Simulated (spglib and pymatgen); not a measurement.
# DyMgPd in P-62m

```cif
data_Dy3Mg3Pd3
_chemical_formula_sum 'Dy3 Mg3 Pd3'
_space_group_name_H-M_alt 'P-62m'
_space_group_IT_number 189
_space_group_name_Hall 'P -6 -2'
_cell_length_a 7.39968
_cell_length_b 7.39968
_cell_length_c 4.06721
_cell_angle_alpha 90.000
_cell_angle_beta 90.000
_cell_angle_gamma 120.000
loop_
_atom_site_label
_atom_site_type_symbol
_atom_site_symmetry_multiplicity
_atom_site_Wyckoff_symbol
_atom_site_fract_x
_atom_site_fract_y
_atom_site_fract_z
_atom_site_occupancy
Dy1 Dy 3 g 0.58800 0.58800 0.50000 1
Mg1 Mg 3 f 0.24276 0.24276 0.00000 1
Pd1 Pd 2 c 0.33333 0.66667 0.00000 1
Pd2 Pd 1 b 0.00000 0.00000 0.50000 1
```

Problem. Decompose the zone-centre vibrations into irreducible representations and say which are IR or Raman active.

Solution. Point group -6m2, 9 atoms in the primitive cell, 27 modes. Γ = 2A1' + 2A2' + 7E' + A1'' + 4A2'' + 2E''. Acoustic: E' + A2''. IR active: 6E' + 3A2''. Raman active: 2A1' + 6E' + 2E''. Silent: 2A2' + A1''. (Labels as in phonopy's character tables, standard setting.)

Problem. Can this crystal be polar, piezoelectric or chiral, and how many independent tensor components has it?

Solution. 
```
Quantity                                                                               Result
------------------------  -------------------------------------------------------------------
Point group                                                                              -6m2
Centre of inversion                                                                        no
Chiral (Sohncke) group                                                                     no
Spontaneous polarisation                                                            forbidden
Dielectric tensor                                       2 independent; non-zero ε11, ε22, ε33
Piezoelectric tensor                                    1 independent; non-zero d11, d12, d26
Elastic tensor            5 independent; non-zero C11, C12, C13, C22, C23, C33, C44, C55, C66
```

(Cartesian frame: a along x, b in the xy plane; Voigt indices.)

The structure is the DFT-relaxed one (GGA, GGA+U or r2SCAN) of Materials Project entry mp-1078639. Worked out with spglib and pymatgen to 0.01 Å.
